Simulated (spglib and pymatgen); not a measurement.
Simulated powder pattern, Cu Kα, λ = 1.54184 Å (kinematic, ideal powder, no thermal factors, no anomalous dispersion; the 14 strongest lines at most, above 1 %, up to 2θ = 90°):

```json
[
 {"2θ (°)": "20.71", "I/Imax (%)": "41"},
 {"2θ (°)": "34.47", "I/Imax (%)": "8.6"},
 {"2θ (°)": "36.01", "I/Imax (%)": "18"},
 {"2θ (°)": "41.90", "I/Imax (%)": "25"},
 {"2θ (°)": "42.14", "I/Imax (%)": "9.9"},
 {"2θ (°)": "42.77", "I/Imax (%)": "100"},
 {"2θ (°)": "45.54", "I/Imax (%)": "29"},
 {"2θ (°)": "45.58", "I/Imax (%)": "8.1"},
 {"2θ (°)": "46.68", "I/Imax (%)": "36"},
 {"2θ (°)": "48.00", "I/Imax (%)": "11"},
 {"2θ (°)": "49.25", "I/Imax (%)": "23"},
 {"2θ (°)": "69.39", "I/Imax (%)": "21"},
 {"2θ (°)": "76.36", "I/Imax (%)": "22"},
 {"2θ (°)": "82.25", "I/Imax (%)": "7.4"}
]
```

**Question.** Pick the candidate that matches the pattern.
(A) Ca2Ni7, R-3m, hexagonal axes (No. 166), a = b = 4.9885 Å, c = 35.8526 Å, α = β = 90.00°, γ = 120.00°
(B) CaCu, P2₁/m (No. 11), a = 5.7872 Å, b = 4.1883 Å, c = 19.5581 Å, α = γ = 90.00°, β = 94.56°
(C) La2Ni7, R-3m, hexagonal axes (No. 166), a = b = 5.0160 Å, c = 36.9762 Å, α = β = 90.00°, γ = 120.00°
(D) NiGe2, Cmce (No. 64), a = 10.8367 Å, b = 5.7261 Å, c = 5.7413 Å, α = β = γ = 90.00°

**Answer.** A, Ca2Ni7, R-3m, hexagonal axes (No. 166), a = b = 4.9885 Å, c = 35.8526 Å, α = β = 90.00°, γ = 120.00°

Other candidates: NiGe2, DFT-relaxed, Materials Project mp-29900; CaCu, DFT-relaxed, Materials Project mp-30471; La2Ni7, DFT-relaxed, Materials Project mp-1188908.

Coordinates from mp-1105997 of the Materials Project (computed, not measured). (spglib and pymatgen; tolerance 0.01 Å.)
